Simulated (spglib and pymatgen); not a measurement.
**LaNi5H6 in P3m1**

Space group P3m1 (No. 156); a = 5.3014 Å, b = 5.3014 Å, c = 4.2013 Å, α = 90.00°, β = 90.00°, γ = 120.00°

```json
[
 {"atom": "La", "site": "1a", "symmetry": "3m.", "x": "0.0000", "y": "0.0000", "z": "0.8962"},
 {"atom": "Ni", "site": "3d", "symmetry": ".m.", "x": "0.5101", "y": "0.0202", "z": "0.4995"},
 {"atom": "Ni", "site": "1b", "symmetry": "3m.", "x": "0.3333", "y": "0.6667", "z": "0.0494"},
 {"atom": "Ni", "site": "1c", "symmetry": "3m.", "x": "0.6667", "y": "0.3333", "z": "0.0163"},
 {"atom": "H", "site": "3d", "symmetry": ".m.", "x": "0.0081", "y": "0.5041", "z": "0.8869"},
 {"atom": "H", "site": "3d", "symmetry": ".m.", "x": "0.1770", "y": "0.3540", "z": "0.3615"}
]
```

In the conventional cell, repeated periodically, the H atom at (0.1770, 0.3540, 0.3615) of the first cell is removed; no atom relaxes.

Task: What space group results, and how do the sites split?

Result: Monoclinic, point group m (order 2, from 6), Pearson symbol mS22. (No energy is implied.) Sites in one of the equivalent settings:

Space group Cm (No. 8); a = 9.1822 Å, b = 5.3014 Å, c = 4.2013 Å, α = β = γ = 90.00°

| atom | site | symmetry | x | y | z |
|---|---|---|---|---|---|
| La | 2a | m | 0.0000 | 0.0000 | 0.8962 |
| Ni | 4b | 1 | 0.2449 | 0.2652 | 0.4995 |
| Ni | 2a | m | 0.0101 | 0.5000 | 0.4995 |
| Ni | 2a | m | 0.3333 | 0.0000 | 0.0494 |
| Ni | 2a | m | 0.1667 | 0.5000 | 0.0163 |
| H | 4b | 1 | 0.2520 | 0.2439 | 0.8869 |
| H | 2a | m | 0.4959 | 0.0000 | 0.8869 |
| H | 4b | 1 | 0.4115 | 0.2345 | 0.3615 |

Structure: Materials Project mp-1222987, relaxed with DFT. By spglib and pymatgen, symprec 0.01 Å.
